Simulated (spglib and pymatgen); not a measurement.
Tb(FeP$_{3}$)$_{4}$: cubic, a = 7.7469 Å, b = 7.7469 Å, c = 7.7469 Å, α = 90.00°, β = 90.00°, γ = 90.00°.

**Question.** Compute d for (221) and (132) and their interplanar angle.

**Answer.** d(221) = 2.582 Å, d(132) = 2.070 Å, angle between normals 27.0°; both lie in the zone [1 -3 4].

**Question.** Compute d for (-2 2 3) and (211) and their interplanar angle.

**Answer.** d(-2 2 3) = 1.879 Å, d(211) = 3.163 Å, angle between normals 84.3°; both lie in the zone [-1 8 -6].

**Question.** Give the spacings of the planes (2 3 -1) and (-2 0 3) and the angle between them.

**Answer.** d(2 3 -1) = 2.070 Å, d(-2 0 3) = 2.149 Å, angle between normals 121.3°; both lie in the zone [9 -4 6].

Coordinates from mp-21041 of the Materials Project (computed, not measured). (spglib and pymatgen; tolerance 0.01 Å.)
